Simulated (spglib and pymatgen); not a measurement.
# MgZrF₆ structure problem

```cif
data_F24Mg4Zr4
_chemical_formula_sum 'Mg4 Zr4 F24'
_space_group_name_H-M_alt 'Fm-3m'
_space_group_IT_number 225
_space_group_name_Hall '-F 4 2 3'
_cell_length_a 7.97603
_cell_length_b 7.97603
_cell_length_c 7.97603
_cell_angle_alpha 90.000
_cell_angle_beta 90.000
_cell_angle_gamma 90.000
loop_
_atom_site_label
_atom_site_type_symbol
_atom_site_symmetry_multiplicity
_atom_site_Wyckoff_symbol
_atom_site_fract_x
_atom_site_fract_y
_atom_site_fract_z
_atom_site_occupancy
Mg1 Mg 4 b 0.50000 0.50000 0.50000 1
Zr1 Zr 4 a 0.00000 0.00000 0.00000 1
F1 F 24 e 0.00000 0.00000 0.25238 1
```

### Question
Which lines does a powder of this crystal give with neutron radiation (λ = 1.5401 Å)?

### Answer
Simulated powder pattern, neutron, λ = 1.5401 Å (kinematic, ideal powder, no thermal factors, coherent scattering alone; the 30 strongest lines at most, above 1 %, up to 2θ = 90°):

```json
[
 {"2θ (°)": "22.27", "d (Å)": "3.988", "I/Imax (%)": "90", "hkl": "(200)"},
 {"2θ (°)": "39.08", "d (Å)": "2.302", "I/Imax (%)": "34", "hkl": "(222)"},
 {"2θ (°)": "45.43", "d (Å)": "1.994", "I/Imax (%)": "91", "hkl": "(400)"},
 {"2θ (°)": "51.16", "d (Å)": "1.783", "I/Imax (%)": "78", "hkl": "(420)"},
 {"2θ (°)": "66.21", "d (Å)": "1.410", "I/Imax (%)": "100", "hkl": "(440)"},
 {"2θ (°)": "70.80", "d (Å)": "1.329", "I/Imax (%)": "60", "hkl": "(442)+(600)"},
 {"2θ (°)": "79.64", "d (Å)": "1.202", "I/Imax (%)": "34", "hkl": "(622)"},
 {"2θ (°)": "83.96", "d (Å)": "1.151", "I/Imax (%)": "50", "hkl": "(444)"},
 {"2θ (°)": "88.25", "d (Å)": "1.106", "I/Imax (%)": "38", "hkl": "(640)"}
]
```

Structure: Materials Project mp-1025460, relaxed with DFT. Analysis: spglib and pymatgen, 0.01 Å.
